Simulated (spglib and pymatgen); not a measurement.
Lu₅Ir₂: monoclinic, a = 15.0991 Å, b = 6.3704 Å, c = 7.0502 Å, α = 90.00°, β = 96.91°, γ = 90.00°.

Task: Give the spacings of the planes (2 -1 1) and (3 0 -2) and the angle between them.

Result: d(2 -1 1) = 3.850 Å, d(3 0 -2) = 3.044 Å, angle between normals 100.3°; both lie in the zone [273].

Task: Give the spacings of the planes (-2 -1 3) and (013) and the angle between them.

Result: d(-2 -1 3) = 2.170 Å, d(013) = 2.191 Å, angle between normals 43.7°; both lie in the zone [-3 3 -1].

Task: Compute d for (2 0 -1) and (1 1 -2) and their interplanar angle.

Result: d(2 0 -1) = 5.453 Å, d(1 1 -2) = 3.069 Å, angle between normals 42.6°; both lie in the zone [132].

Coordinates from mp-567963 of the Materials Project (computed, not measured). Worked out with spglib and pymatgen to 0.01 Å.
